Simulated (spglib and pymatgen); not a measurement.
**NbI5: a form to analyse**

Space group P-1 (No. 2); a = 7.2529 Å, b = 7.8225 Å, c = 10.5936 Å, α = 109.30°, β = 91.20°, γ = 116.00°

| atom | site | symmetry | x | y | z |
|---|---|---|---|---|---|
| Nb | 2i | 1 | 0.1044 | 0.2211 | 0.2230 |
| I | 2i | 1 | 0.8758 | 0.3841 | 0.1515 |
| I | 2i | 1 | 0.2377 | 0.1840 | 0.9559 |
| I | 2i | 1 | 0.3115 | 0.0106 | 0.2510 |
| I | 2i | 1 | 0.4487 | 0.5821 | 0.3324 |
| I | 2i | 1 | 0.0738 | 0.8147 | 0.5638 |

**Question.** Which reflections appear in the electron diffraction pattern down [211]?

**Answer.** one of each Friedel pair, out to 0.63 1/Å (kinematic intensities, thin crystal, no double diffraction; above 0.5 % of the strongest):

```
hkl      g (1/Å)  d (Å)  I (%)
-------  -------  -----  -----
0 1 -1     0.149  6.718     14
1 -1 -1    0.203  4.915    2.5
1 0 -2     0.232  4.320    0.7
1 -2 0     0.271  3.688    1.0
0 2 -2     0.298  3.359    100
1 1 -3     0.332  3.014    2.3
2 -2 -2    0.407  2.457    1.0
2 -1 -3    0.410  2.441    2.4
1 2 -4     0.459  2.177    2.7
2 0 -4     0.463  2.160    4.2
1 -4 2     0.520  1.922    0.9
2 -4 0     0.542  1.844    3.5
0 4 -4     0.595  1.680     58
3 -2 -4    0.604  1.655    0.9
3 -3 -3    0.610  1.638    8.4
3 -1 -5    0.634  1.578    0.9
```

Structure: Materials Project mp-569578, relaxed with DFT. Worked out with spglib and pymatgen to 0.01 Å.
